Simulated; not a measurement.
A set of related cells and their density of states at the Fermi level.

Cell A: MoP (P-6m2), 2 atoms in the cell, the relaxed perfect crystal repeated, atoms not moved again; this is a cell whose start was taken from, or built on, an entry of a structure database, and that this text hasn't matched to a measured one; spin state with PBE: run without spin, k-point mesh 11×11×9 on the run's own vectors.

Cell B: a slab of MoP (P-6m2) cut along (0001), 20 atoms, hexagonal cell of 3.24 Å (9.1 Å²), symmetry P3m1 within 0.02 Å, 30.3 Å thick under 16 Å of vacuum, in-plane vectors held at the crystal's; planes from bottom to top: (P | Mo) × 10, its two faces unlike (dipole correction applied); all atoms within 0.5 Å of the crystal's sites, in a cell too small to show a reconstruction; the host is a cell whose start was taken from, or built on, an entry of a structure database, and that this text hasn't matched to a measured one; spin state with PBE: run without spin, k-point mesh 11×11×1.
```xyz
20
Lattice="3.2417 0.0000 0.0000 -1.6208 2.8074 0.0000 0.0000 0.0000 46.3440" Properties=species:S:1:pos:R:3 pbc="T T T"
Mo     3.2417     0.0000     9.5757
P      0.0000     1.8716     7.9954
Mo     3.2417     0.0000    12.7911
P      0.0000     1.8716    11.2039
Mo     3.2417     0.0000    15.9808
P      0.0000     1.8716    14.3772
Mo     3.2417     0.0000    19.1738
P      0.0000     1.8716    17.5709
Mo     3.2417     0.0000    22.3697
P      0.0000     1.8716    20.7699
Mo     3.2417     0.0000    25.5653
P      0.0000     1.8716    23.9665
Mo     3.2417     0.0000    28.7633
P      0.0000     1.8716    27.1636
Mo     3.2417     0.0000    31.9620
P      0.0000     1.8716    30.3645
Mo     3.2417     0.0000    35.1641
P      0.0000     1.8716    33.5802
Mo     3.2417     0.0000    38.2545
P      0.0000     1.8716    36.8475
```

Plane-wave PAW calculations with the program, its PAW set soft_1, cutoff 420 eV. The structures are at rest with PBE, within the held lattices. Neutral cells; Fermi-Dirac smearing of at most 0.05 eV in the solids, energies taken to zero width. Larger cells are relaxed from a start prepared with the learned potential CHGNet till forces fall under 0.03 eV/Å, which some starts already meet. The structures are the rest points that the relaxations reached, not proven lowest. Values are for these cell sizes. Spin-orbit coupling is left out. A dispersion term ran beside these levels; it doesn't touch the electrons. Both spins, broadened by a Gaussian of 0.2 eV on the run's mesh.

**Question.** Predict the density of states at the Fermi level (states/eV per atom) of each cell with PBE.

**Answer.** 
| cell | PBE |
|---|---|
| A | 0.38 |
| B | 0.50 |

With PBE the value of B exceeds that of A by 0.12 states/eV per atom.
